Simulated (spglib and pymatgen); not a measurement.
An unreduced description of a crystal follows.

```xyz
40
Lattice="6.1734 8.2716 -2.5239 1.8610 -4.0868 3.1966 13.9264 -6.6399 -2.3598" Properties=species:S:1:pos:R:3 pbc="T T T"
Al     6.6276     5.5031    -1.7689
Al     8.9513    -2.6391    -0.9755
Al    13.0735    -0.6143    -1.4717
Al     4.3664    -0.6085     1.9239
Ca    13.6859    -3.6881    -1.8572
Ca     8.8372     3.2612    -2.0207
Ca    15.8194    -0.0877    -3.2469
Ca     6.7417    -0.3972    -0.7237
O      8.3326     5.5476    -2.0966
O     14.2761    -6.0553    -1.8592
O      7.5628     1.9570    -0.0052
O     10.4333     1.4180    -1.9384
O      6.3520     3.7252    -1.5979
O     17.3878    -1.8200    -3.0819
O      7.2463    -2.6836    -0.6478
O      9.8771    -3.1798     0.4574
O     13.8210    -8.5453    -0.1799
O     13.3432     0.5491    -2.8045
O     16.7108    -6.4379    -0.7623
O      5.1456     1.4460    -0.8060
O     13.0640     3.0215    -1.6766
O     12.1175    -1.9558    -2.0222
O     15.2292     2.2795    -3.2450
O      4.3758    -4.2443     2.1289
O     11.3719    -7.5889     0.7963
O     11.8821    -4.7533    -0.5259
O      9.2268    -0.8611    -1.1465
O     16.1621    -4.3249    -2.2996
O     12.4994     0.2412    -0.0481
O      4.9404    -1.4640     0.5003
O     19.4842    -3.1093    -1.3816
O     14.6555    -1.4247    -1.1452
Sc    18.4413    -1.1974    -1.5304
Sc    12.9250    -6.6652    -0.3772
Sc     5.9409    -3.2896     0.7063
Sc    11.4990     2.0669    -0.2541
Si    13.6224     2.1820    -2.9878
Si     1.9565     0.6820     0.2434
Si    11.3414    -3.9046     0.7867
Si     6.0985     2.6818    -0.3344
```

**Question.** Determine the space group and list the independent atoms.

**Answer.** Monoclinic, point group 2/m, Pearson symbol mP40; the primitive cell holds 40 atoms. Sites, in one of the equivalent choices of origin:

Space group P2₁/c (No. 14); a = 5.5121 Å, b = 9.0839 Å, c = 10.0224 Å, α = γ = 90.00°, β = 105.89°

```tsv
atom	site	symmetry	x	y	z
Ca	4e	1	0.7514	0.1895	0.0030
Sc	4e	1	0.2606	0.4025	0.0023
Al	4e	1	0.4448	0.0901	0.2115
Si	4e	1	0.0594	0.4072	0.2929
O	4e	1	0.1336	0.0157	0.1492
O	4e	1	0.3480	0.4745	0.3549
O	4e	1	0.4678	0.2557	0.1292
O	4e	1	0.5351	0.0910	0.3938
O	4e	1	0.0168	0.9083	0.3786
O	4e	1	0.0362	0.2479	0.3633
```

The structure is the DFT-relaxed one (GGA, GGA+U or r2SCAN) of Materials Project entry mp-39167. By spglib and pymatgen, symprec 0.01 Å.
